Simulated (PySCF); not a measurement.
All values below come from r2SCAN-D4/def2-TZVP in PySCF 2.14.0. Isolated molecules, 0 K electronic values unless said otherwise. 

Reference species (SMILES): `F[SiH]F` (neutral, multiplicity 2).

```yaml
highest_occupied_spin_orbital: -6.08 eV
```

Changed species: `[AlH2]` (radical fragment; the reference has radical fragment).

Task: What does the change do to the highest occupied spin orbital?

Result: the highest occupied spin orbital rises by 1.15 eV, to -4.93 eV.
